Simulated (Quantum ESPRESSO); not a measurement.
The steps of a band-structure calculation for Mg2Si3 (P1, 10 atoms in the cell) with Quantum ESPRESSO.

Level of theory: LDA (PZ), GBRV 1.5 ultrasoft (LDA) pseudopotentials (plane waves; Quantum ESPRESSO).

Step 1 (scf):

```fortran
&CONTROL
    calculation = 'scf',
    prefix = 'run',
    outdir = './out',
    pseudo_dir = './',
    tprnfor = .true.,
    tstress = .true.,
/
&SYSTEM
    ibrav = 0,
    nat = 10,
    ntyp = 2,
    ecutwfc = 40,
    ecutrho = 200,
    occupations = 'smearing',
    smearing = 'fd',
    degauss = 0.0073499,
/
&ELECTRONS
    conv_thr = 1e-8,
/
ATOMIC_SPECIES
Mg    24.3050  mg_lda_v1.4.uspp.F.UPF
Si    28.0850  si_lda_v1.uspp.F.UPF
ATOMIC_POSITIONS {crystal}
Mg    0.36096500    0.35838600   -0.00259900
Mg    0.63810700    0.62233600    0.99333300
Mg    0.32513300    0.32018500    0.64830300
Mg    0.67562900    0.67898200    0.34234500
Si    0.61602800    0.59976600    0.59796600
Si    0.38706000    0.40609200    0.41335900
Si    0.12801600    0.12453300    0.77579700
Si    0.87854200    0.87010100    0.23694600
Si    0.94073700    0.97068100    0.84676200
Si    0.04978200    0.04893800    0.14778900
K_POINTS {automatic}
2 2 1  1 1 1
CELL_PARAMETERS {angstrom}
   5.85918500    -1.94528500     0.00000000
   5.85918500     1.94528500     0.00000000
  -3.52861200     0.00000000     8.45215500
```

Step 2 (bands):

```fortran
&CONTROL
    calculation = 'bands',
    prefix = 'run',
    outdir = './out',
    pseudo_dir = './',
    verbosity = 'high',
/
&SYSTEM
    ibrav = 0,
    nat = 10,
    ntyp = 2,
    ecutwfc = 40,
    ecutrho = 200,
    occupations = 'smearing',
    smearing = 'fd',
    degauss = 0.0073499,
    nbnd = 43,
/
&ELECTRONS
    conv_thr = 1e-8,
    startingwfc = 'random',
    diago_thr_init = 1.0d-6,
    diagonalization = 'cg',
/
ATOMIC_SPECIES
Mg    24.3050  mg_lda_v1.4.uspp.F.UPF
Si    28.0850  si_lda_v1.uspp.F.UPF
ATOMIC_POSITIONS {crystal}
Mg    0.36096500    0.35838600   -0.00259900
Mg    0.63810700    0.62233600    0.99333300
Mg    0.32513300    0.32018500    0.64830300
Mg    0.67562900    0.67898200    0.34234500
Si    0.61602800    0.59976600    0.59796600
Si    0.38706000    0.40609200    0.41335900
Si    0.12801600    0.12453300    0.77579700
Si    0.87854200    0.87010100    0.23694600
Si    0.94073700    0.97068100    0.84676200
Si    0.04978200    0.04893800    0.14778900
K_POINTS {crystal_b}
15
  0.00000000   0.00000000   0.00000000   7  ! G
 -0.50000000  -0.50000000   1.00000000   2  ! Y
 -0.36641156  -0.36641156   1.11843025   5  ! F
 -0.50000000  -0.50000000   0.50000000   8  ! L
 -0.26640965  -0.73359035   0.50000000   1  ! I
  0.26640965  -0.26640965  -0.50000000   9  ! I1
  0.00000000   0.00000000  -0.50000000   7  ! Z
 -0.63358844  -0.63358844  -0.11843025   1  ! F1
 -0.50000000  -0.50000000   1.00000000   6  ! Y
 -0.30342956  -0.69657044   1.00000000   1  ! X1
  0.30342956  -0.30342956   0.00000000  10  ! X
  0.00000000   0.00000000   0.00000000   9  ! G
  0.00000000  -0.50000000   0.50000000   1  ! N
  0.00000000  -0.50000000   0.00000000   9  ! M
  0.00000000   0.00000000   0.00000000   1  ! G
CELL_PARAMETERS {angstrom}
   5.85918500    -1.94528500     0.00000000
   5.85918500     1.94528500     0.00000000
  -3.52861200     0.00000000     8.45215500
```

Step 3 (bands.x):

```fortran
&BANDS
    prefix = 'run',
    outdir = './out',
    filband = 'bands.dat',
    lsym = .false.,
/
```

Output of bands (abridged):

```
     Atomic positions and unit cell read from directory:
     ./out/run.save/
     G-vector sticks info
     --------------------
     sticks:   dense  smooth     PW     G-vecs:    dense   smooth      PW
     Sum        1305    1043    297                62131    44491    7005

     bravais-lattice index     =            0
     lattice parameter (alat)  =      11.6665  a.u.
     unit-cell volume          =    1300.2130 (a.u.)^3
   [... lines left out ...]
     number of k points=    77  Fermi-Dirac smearing, width (Ry)=  0.0073
   [... lines left out ...]

     Smooth grid:    44491 G-vectors     FFT dimensions: (  48,  48,  72)

     The potential is recalculated from file :
     ./out/run.save/charge-density

     Band Structure Calculation
     CG style diagonalization

     ethr =  1.00E-06,  avg # of iterations = 29.0

     End of band structure calculation

          k = 0.0000 0.0000 0.0000 (  5595 PWs)   bands (ev):

   -68.7799 -68.7062 -68.6702 -68.6534 -36.2257 -36.2132 -36.2091 -36.1552
   -36.1404 -36.1385 -36.1229 -36.1072 -36.1044 -36.0931 -36.0868 -36.0744
    -4.6274  -3.2444  -2.7246  -0.3875   0.3033   1.2197   1.9617   2.8858
     3.7204   4.2168   4.5920   4.7461   5.1049   5.4395   5.7836   6.9163
     7.2110   7.8544   8.0204   8.4434   8.9518   9.6303   9.8173  10.1250
    10.9987  11.2503  11.8144

          k =-0.0753 0.0000 0.0729 (  5562 PWs)   bands (ev):

   -68.7799 -68.7062 -68.6702 -68.6534 -36.2257 -36.2132 -36.2091 -36.1552
   -36.1404 -36.1386 -36.1229 -36.1072 -36.1044 -36.0931 -36.0868 -36.0744
    -4.5939  -3.3826  -2.5606  -0.5713   0.3015   1.3550   2.0360   2.6717
     3.5675   4.4296   4.7494   4.8160   5.1486   5.3174   5.8900   7.0582
     7.2689   7.7503   7.9285   8.5370   8.9337   9.5423   9.8881  10.0778
    10.6587  11.2727  11.4089

   [... 75 blocks of this kind left out ...]
```

Output of bands.x (abridged):

```
     Reading xml data from directory:

     ./out/run.save/

     G-vector sticks info
     --------------------
     sticks:   dense  smooth     PW     G-vecs:    dense   smooth      PW
     Sum        1305    1043    297                62131    44491    7005

     Reading collected, re-writing distributed wavefunctions
     high-symmetry point:  0.0000 0.0000 0.0000   x coordinate   0.0000
     high-symmetry point: -0.5268 0.0000 0.5105   x coordinate   0.7336
     high-symmetry point: -0.3861 0.0000 0.6557   x coordinate   0.9359
     high-symmetry point: -0.5268 0.0000 0.1453   x coordinate   1.4654
     high-symmetry point: -0.5268-0.7413 0.1453   x coordinate   2.2067
     high-symmetry point:  0.0000-0.8455-0.3652   x coordinate   2.2067
   [... 4 lines left out ...]
     high-symmetry point:  0.0000-0.9630 0.0000   x coordinate   4.3437
     high-symmetry point:  0.0000 0.0000 0.0000   x coordinate   5.3066
     high-symmetry point: -0.2634-0.7934 0.2552   x coordinate   6.1807
     high-symmetry point: -0.2634-0.7934-0.1100   x coordinate   6.5460
     high-symmetry point:  0.0000 0.0000 0.0000   x coordinate   7.3892

     Plottable bands (eV) written to file bands.dat.gnu
     Bands written to file bands.dat

   JOB DONE.
```

The starting cell comes from a database of computed structures (which also holds hypothetical and non-ambient phases and stackings), without a prior relaxation at this level. Its atoms were displaced at random from the sites of space group no. 12.
